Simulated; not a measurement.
## Input and output of a self-consistent single point for a (001) slab of ScB2 (parent structure as set up here; 12 atoms in the cell)

Level of theory: PBE (plane waves, PAW).

Input:

Input for the program:
```yaml
crystal:
  lattice:
    - [3.999201, 0.000000, 0.000000]
    - [-3.999201, 3.999201, 0.000000]
    - [0.000000, 0.000000, 25.897500]
  atoms:
    - { symbol: B, position: [0.500000, 0.000000, 0.418102] }
    - { symbol: B, position: [0.500000, 0.500000, 0.418102] }
    - { symbol: B, position: [0.500000, 0.500000, 0.308910] }
    - { symbol: B, position: [0.500000, 0.000000, 0.308910] }
    - { symbol: B, position: [0.500000, 0.000000, 0.636494] }
    - { symbol: B, position: [0.500000, 0.500000, 0.636494] }
    - { symbol: B, position: [0.500000, 0.500000, 0.527298] }
    - { symbol: B, position: [0.500000, 0.000000, 0.527298] }
    - { symbol: Sc, position: [0.000000, 0.000000, 0.472702] }
    - { symbol: Sc, position: [1.000000, 0.500000, 0.363506] }
    - { symbol: Sc, position: [0.000000, 0.000000, 0.691090] }
    - { symbol: Sc, position: [1.000000, 0.500000, 0.581894] }
basis:
  ecutwfc: 420.0
kpoints:
  mp_grid:
    grid: [6, 6, 1]
hamiltonian:
  xc: pbe
  pseudopotentials:
    kind: paw
efield:
  axis: 3
  dipole_correction: true
scf:
  occupations:
    method: cold
    width: 0.1
output:
  forces: true
  eigenvalues: true
```

Output, abridged:

```
WARN dft: RAYON_NUM_THREADS=1 ignored (pool sized by the plan → 1); use --threads N
Pseudopotentials: kind: paw
Pseudopotential: B, paw, valence charge 3
Pseudopotential: Sc, paw, valence charge 11
Crystal: 12 atoms, lattice volume = 414.194 Å³
Basis set: ecut = 420 eV, 8103 PW (Γ), exchange–correlation on 54×80×360 points (8 copies of the dense FFT grid, shifted against one another)
Bands: 46, of which v1, the nominal top of the filled ones, is band 34 counted from 1 (33 counted from 0)
Symmetry: 8 space group operations
Space group: P4mm (ITA 99), of the structure as read, at distance tolerance 7.5e-5 Å
k-points: 10 of 36
Initial density: superposition of atomic densities (neutral atoms: chi_scale 0, normalization atom), corrected by the library's trained network
Initial wavefunctions: pseudopotential atomic-orbital guess
Eigensolver: davidson
Functional: x = pbe(κ = 0.804, μ = 0.2195149727645171), c = pbe(β = 0.06672455060314922)
SCF iter   1: F=—  HF=-9774.669312 eV  |F-HF|=—  |Δ(HF+E_count)|=         —  Δρ=9.69e-3  dr2=1.20e1  ethr=1.77e-3  p=0.254 e·Å  D=1.11e-1 V/Å  ΔV_dip=-2.88 eV  dr2_dipole=4.13e0  V_vac-E_F(+/−)=2.13/5.01 eV  ⟨swp⟩=10.7  Hψ=2399  notcnv=0
all-band conjugate gradients solve this SCF's bands
efield: sawtooth ramp at fractional position 0.9500 (placed from the atoms, in the widest stretch of the axis that holds none …
preconditioner: auto → LDOS
SCF iter   2: F=—  HF=-9774.460343 eV  |F-HF|=—  |Δ(HF+E_count)|=   2.09e-1  S|Δr|=    0.00e0  Δρ=5.84e-3  dr2=2.38e0  ethr=1.77e-3  p=0.081 e·Å  D=3.53e-2 V/Å  ΔV_dip=-0.91 eV  dr2_dipole=3.11e-1  V_vac-E_F(+/−)=4.31/5.22 eV  ⟨swp⟩=3.2  Hψ=728  [...]
SCF iter   3: F=—  HF=-9774.317793 eV  |F-HF|=—  |Δ(HF+E_count)|=   1.43e-1  S|Δr|=    0.00e0  Δρ=1.40e-3  dr2=2.75e-2  ethr=1.77e-3  p=0.162 e·Å  D=7.07e-2 V/Å  ΔV_dip=-1.83 eV  dr2_dipole=1.15e-4  V_vac-E_F(+/−)=3.31/5.14 eV  ⟨swp⟩=2.6  Hψ=524  [...]
SCF iter   4: F=—  HF=-9774.319779 eV  |F-HF|=—  |Δ(HF+E_count)|=   1.99e-3  S|Δr|=    0.00e0  Δρ=7.48e-4  dr2=1.81e-2  ethr=4.05e-5  p=0.178 e·Å  D=7.76e-2 V/Å  ΔV_dip=-2.01 eV  dr2_dipole=5.92e-3  V_vac-E_F(+/−)=3.13/5.14 eV  ⟨swp⟩=2.0  Hψ=791  [...]
SCF iter   5: F=—  HF=-9774.319304 eV  |F-HF|=—  |Δ(HF+E_count)|=   4.75e-4  S|Δr|=    0.00e0  Δρ=2.40e-4  dr2=4.14e-3  ethr=2.66e-5  p=0.185 e·Å  D=8.06e-2 V/Å  ΔV_dip=-2.09 eV  dr2_dipole=1.70e-3  V_vac-E_F(+/−)=3.06/5.15 eV  ⟨swp⟩=1.5  Hψ=429  [...]
SCF iter   6: F=—  HF=-9774.319402 eV  |F-HF|=—  |Δ(HF+E_count)|=   9.86e-5  S|Δr|=    0.00e0  Δρ=2.03e-4  dr2=1.01e-3  ethr=6.09e-6  p=0.189 e·Å  D=8.24e-2 V/Å  ΔV_dip=-2.13 eV  dr2_dipole=2.84e-4  V_vac-E_F(+/−)=3.02/5.15 eV  ⟨swp⟩=1.3  Hψ=425  [...]
SCF iter   7: F=—  HF=-9774.319362 eV  |F-HF|=—  |Δ(HF+E_count)|=   4.04e-5  S|Δr|=    0.00e0  Δρ=6.78e-5  dr2=5.87e-5  ethr=1.48e-6  p=0.191 e·Å  D=8.35e-2 V/Å  ΔV_dip=-2.16 eV  dr2_dipole=3.00e-7  V_vac-E_F(+/−)=2.99/5.15 eV  ⟨swp⟩=2.0  Hψ=498  [...]
SCF iter   8: F=—  HF=-9774.319534 eV  |F-HF|=—  |Δ(HF+E_count)|=   1.72e-4  S|Δr|=    0.00e0  Δρ=1.97e-5  dr2=7.38e-6  ethr=8.63e-8  p=0.192 e·Å  D=8.37e-2 V/Å  ΔV_dip=-2.17 eV  dr2_dipole=2.52e-6  V_vac-E_F(+/−)=2.98/5.15 eV  ⟨swp⟩=2.0  Hψ=724  [...]
SCF iter   9: F=—  HF=-9774.319537 eV  |F-HF|=—  |Δ(HF+E_count)|=   2.21e-6  S|Δr|=    0.00e0  Δρ=6.93e-6  dr2=1.32e-6  ethr=1.09e-8  p=0.192 e·Å  D=8.38e-2 V/Å  ΔV_dip=-2.17 eV  dr2_dipole=4.50e-7  V_vac-E_F(+/−)=2.98/5.15 eV  ⟨swp⟩=2.2  Hψ=668  [...]
SCF iter  10: F=—  HF=-9774.319537 eV  |F-HF|=—  |Δ(HF+E_count)|=   5.36e-7  S|Δr|=    0.00e0  Δρ=3.03e-6  dr2=1.62e-7  ethr=1.94e-9  p=0.192 e·Å  D=8.38e-2 V/Å  ΔV_dip=-2.17 eV  dr2_dipole=2.87e-8  V_vac-E_F(+/−)=2.98/5.15 eV  ⟨swp⟩=2.2  Hψ=497  [...]
SCF iter  11: F=-9774.319537 eV  HF=-9774.319537 eV  |F-HF|=3.92e-8  |Δ(HF+E_count)|=   6.21e-8  S|Δr|=    0.00e0  Δρ=1.02e-6  dr2=3.25e-8  ethr=1.47e-10  p=0.192 e·Å  D=8.38e-2 V/Å  ΔV_dip=-2.17 eV  dr2_dipole=1.89e-8  V_vac-E_F(+/−)=2.98/5.15 eV  [...]
WARN: efield: at this solve's end the planar-averaged density reaches 1.37e-5 e/Å³ inside the ramp window [0.9114, 0.0886] (bound 1e-5 e/Å³) …
SCF 1 converged in 11 iterations: F = -9774.319537 eV  dr2 = 3.25e-8
SCF converged after 11 iterations
Stability not checked (fill_not_monotonic)
Free energy (F): -9774.319537 eV
Harris-Foulkes:  -9774.319537 eV  (|F-HF|=3.92e-8)
Internal energy: -9774.315659 eV  (E = F + TS)
E sigma→0 (E₀):  -9774.318245 eV
Entropy (-TS):   -0.003878 eV (-0.323 meV/atom)
Fermi energy:    0.818973 eV
Dipole field:    D = 0.083703 V/Å  (p = 0.191595 e·Å, saw-weighted, corrected)
Work function:   Φ+ = 2.9778 eV   Φ− = 5.1458 eV
Levels:          The Fermi level and band energies are counted from a zero that moves with the ramp; work functions are not
Vacuum region:   at the solve's end the planar-averaged density reaches 1.37e-5 e/Å³ inside the ramp window [0.9114, 0.0886] (bound 1e-5 e/Å³)
--- Per-component energies (eV) ---
  E_band       = -1103.892237
  E_kinetic    = 1348.877383
  E_local      = -39986.833156  (includes V_loc(G=0)·N_el)
  E_nonlocal   = 438.716119
  E_hartree    = 19182.671550
  E_xc         = -647.008875
  E_vxc        = -785.705809  (∫ρ·V_xc dr)
  E_paw        = -4448.087846  (= ΣΔE_a)
  E_vpaw       = -483.140036  (= ΣTr[D̂ρ^β])
  E_aug_tail   = 0.000029  (compensation charges beyond the density's cutoff)
  E_efield     = 0.008019  (sawtooth field / dipole correction)
  E_vefield    = -1.167389  (∫n·V_field dr)
  E_ewald      = 14337.341117
  E_smearing   = -0.003878  (= −TS)
  E_closure    = -0.000000  (closes the sum)
  Σ components = -9774.319537   (vs F -9774.319537, Δ=0.00e0)
--- Forces (eV/Å), atoms counted from 1 ---
  atom   1  B      0.00000000     0.00000000    -0.04788216
  atom   2  B      0.00000000     0.00000000    -0.04788216
  atom   3  B      0.00000000    -0.00000000     0.70531329
  atom   4  B      0.00000000     0.00000000     0.70531329
  atom   5  B      0.00000000     0.00000000     0.25121576
  atom   6  B      0.00000000     0.00000000     0.25121576
  atom   7  B      0.00000000     0.00000000     0.04920006
  atom   8  B      0.00000000    -0.00000000     0.04920006
  atom   9  Sc    -0.00000000     0.00000000    -0.10054384
  atom  10  Sc     0.00000000     0.00000000    -0.12597763
  atom  11  Sc     0.00000000     0.00000000    -1.75202225
  atom  12  Sc    -0.00000000     0.00000000     0.06289589
  max |Σ_I F_I| component: 4.61e-5 eV/Å
--- Band table (eV; the first three rows and the last of 10) ---
  k-point 0: bands = ["-48.8825", "-47.6461", "-47.6241", "-47.4001", "-27.6453", "-27.4398", "-27.4398", "-26.3560", "-26.3105", "-26.3064", "-26.3064", "-26.2838", "-26.2838", "-26.0934", "-26.0934", "-26.0611", "-7.7184", "-7.1056", "-6.2005", [...]
  k-point 1: bands = ["-48.8821", "-47.6457", "-47.6237", "-47.3996", "-27.6446", "-27.4472", "-27.4393", "-26.3540", "-26.3217", "-26.3058", "-26.3051", "-26.2938", "-26.2837", "-26.1037", "-26.0928", "-26.0602", "-7.4852", "-6.8904", "-6.0166", [...]
  k-point 2: bands = ["-48.8815", "-47.6447", "-47.6229", "-47.3988", "-27.6433", "-27.4620", "-27.4382", "-26.3515", "-26.3413", "-26.3122", "-26.3075", "-26.3024", "-26.2836", "-26.1243", "-26.0915", "-26.0584", "-6.8242", "-6.2896", "-5.5227", [...]
  k-point 9: bands = ["-48.8798", "-47.6426", "-47.6208", "-47.3966", "-27.6399", "-27.4668", "-27.4668", "-26.3466", "-26.3466", "-26.3389", "-26.3188", "-26.3188", "-26.3113", "-26.1317", "-26.1317", "-26.0545", "-4.7041", "-4.7041", "-4.4181", [...]
```

The run converged in 11 iterations.

The starting cell was generated: these elements placed on a structure prototype, without a prior relaxation; it need not be a known phase or ordering of this composition. The slab is cut from that crystal, and its faces are unrelaxed. Spin polarisation is off, though cut faces can carry moments; the slab shows no gap. Forces in this geometry exceed 1 eV/Å.
